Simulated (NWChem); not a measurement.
```json
[
 {"": "A", "SMILES": "C=CC[SiH2]F", "formula": "C3H7FSi", "geometry optimised at": "PBE0/def2-SVP"},
 {"": "B", "SMILES": "[Sr]([F])[SH]", "formula": "SrHSF", "geometry optimised at": "PBE0/def2-SVP"},
 {"": "C", "SMILES": "[F][Sr][Cl]", "formula": "SrClF", "geometry optimised at": "PBE0/def2-SVP"},
 {"": "D", "SMILES": "[Br][SnH3]", "formula": "SnH3Br", "geometry optimised at": "PBE0/def2-SVP"}
]
```

**Question.** Rank by dipole moment, lowest first, as NWChem gives it at MPW1K/def2-SVP; def2 core potentials past Kr. Flexible species stand in one conformer each, which need not be the lowest.

**Answer.** A (1.58 D), D (2.56 D), C (5.65 D), B (6.91 D)
